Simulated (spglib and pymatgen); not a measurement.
**Ho(SiPt)2 in P4/nmm**

Space group P4/nmm, origin choice 1 (No. 129); a = 4.141 Å, b = 4.141 Å, c = 9.913 Å, α = 90.00°, β = 90.00°, γ = 90.00°

```csv
atom,site,symmetry,x,y,z
Ho,2c,4mm,0.5000,0.0000,0.2532
Si,2c,4mm,0.0000,0.5000,0.1354
Si,2b,-4m2,0.5000,0.5000,0.5000
Pt,2c,4mm,0.0000,0.5000,0.3746
Pt,2a,-4m2,0.0000,0.0000,0.0000
```

Task: List all atoms of the conventional cell.

Result: 10 atoms, in fractional coordinates:

| atom | x | y | z |
|---|---|---|---|
| Ho | 0.0000 | 0.5000 | 0.7468 |
| Ho | 0.5000 | 0.0000 | 0.2532 |
| Si | 0.0000 | 0.5000 | 0.1354 |
| Si | 0.5000 | 0.0000 | 0.8646 |
| Si | 0.0000 | 0.0000 | 0.5000 |
| Si | 0.5000 | 0.5000 | 0.5000 |
| Pt | 0.0000 | 0.5000 | 0.3746 |
| Pt | 0.5000 | 0.0000 | 0.6254 |
| Pt | 0.0000 | 0.0000 | 0.0000 |
| Pt | 0.5000 | 0.5000 | 0.0000 |

The structure is the DFT-relaxed one (GGA, GGA+U or r2SCAN) of Materials Project entry mp-16377. Worked out with spglib and pymatgen to 0.01 Å.
